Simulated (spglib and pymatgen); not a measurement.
ZnNiTe$_{3}$O$_{8}$: monoclinic, a = 12.4773 Å, b = 5.1938 Å, c = 11.5919 Å, α = 90.00°, β = 98.72°, γ = 90.00°.

Problem. Give the spacings of the planes (100) and (2 -1 -1) and the angle between them.

Solution. d(100) = 12.333 Å, d(2 -1 -1) = 3.872 Å, angle between normals 54.8°; both lie in the zone [0 1 -1].

Problem. Compute d for (-2 0 3) and (-1 3 -2) and their interplanar angle.

Solution. d(-2 0 3) = 3.493 Å, d(-1 3 -2) = 1.633 Å, angle between normals 100.3°; both lie in the zone [-9 -7 -6].

Problem. Compute d for (1 2 -2) and (011) and their interplanar angle.

Solution. d(1 2 -2) = 2.350 Å, d(011) = 4.731 Å, angle between normals 48.2°; both lie in the zone [4 -1 1].

Structure: Materials Project mp-1215818, relaxed with DFT. By spglib and pymatgen, symprec 0.01 Å.
